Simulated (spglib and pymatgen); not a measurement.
```cif
data_BaO3Pb
_chemical_formula_sum 'Ba1 Pb1 O3'
_space_group_name_H-M_alt 'Pm-3m'
_space_group_IT_number 221
_space_group_name_Hall '-P 4 2 3'
_cell_length_a 4.36222
_cell_length_b 4.36222
_cell_length_c 4.36222
_cell_angle_alpha 90.000
_cell_angle_beta 90.000
_cell_angle_gamma 90.000
loop_
_atom_site_label
_atom_site_type_symbol
_atom_site_symmetry_multiplicity
_atom_site_Wyckoff_symbol
_atom_site_fract_x
_atom_site_fract_y
_atom_site_fract_z
_atom_site_occupancy
Ba1 Ba 1 b 0.50000 0.50000 0.50000 1
Pb1 Pb 1 a 0.00000 0.00000 0.00000 1
O1 O 3 d 0.00000 0.00000 0.50000 1
```

Problem. With the formal charges Ba +2, Pb +4, O -2, give the electrostatic site potentials and the Ewald energy per formula unit.

Solution. Ewald energy -163.43 eV per BaPbO3 (-15769 kJ/mol). Potentials: Ba (1b) -17.78 V, Pb (1a) -40.86 V, O (3d) 21.31 V (zero of potential: the cell average). This is the point-charge term alone, without repulsion, polarisation or covalency.

Structure: Materials Project mp-21280, relaxed with DFT. Analysis: spglib and pymatgen, 0.01 Å.
